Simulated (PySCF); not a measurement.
Gas-phase reaction: 2 GaH3 + 2 Ga2O → 6 GaH + O2

Method: PySCF energies (xtb for GFN2) plus ideal-gas RRHO corrections (1 bar). † marks an energy on the PBE0/def2-TZVP geometry and frequencies; other levels use their own. Open shells (unrestricted): O2 (multiplicity 3); the rest are closed-shell singlets. GFN2 has no spin-polarisation term. Ga: all electrons, no relativistic terms. GaH3, GaH: computed as isolated molecules; such fragments, hydroxides, amides, oligomers or adducts are transient or little studied in the gas. The harmonic model lacks anharmonicity and excited electronic states, which grow with temperature; levels with a mode under 35 cm⁻¹ are left out. Soft modes under 120 cm⁻¹ make the harmonic entropy rough for Ga2O.

```
level              ΔE electronic, kJ  ΔH°(298 K), kJ  ΔS°(298 K), J/K  ΔG°(2000 K), kJ
-----------------  -----------------  --------------  ---------------  ---------------
GFN2-xTB                        1430            1390              418              564
HF/def2-TZVP†                   1057            1023              392              259
M06-2X/def2-TZVP†               1222            1188              392              424
PBE/def2-SVP                    1166            1132              386              382
r2SCAN/def2-TZVP†               1239            1205              392              441
```
ΔH° is lowest at HF/def2-TZVP† and highest at GFN2-xTB. No reference value is set beside these.
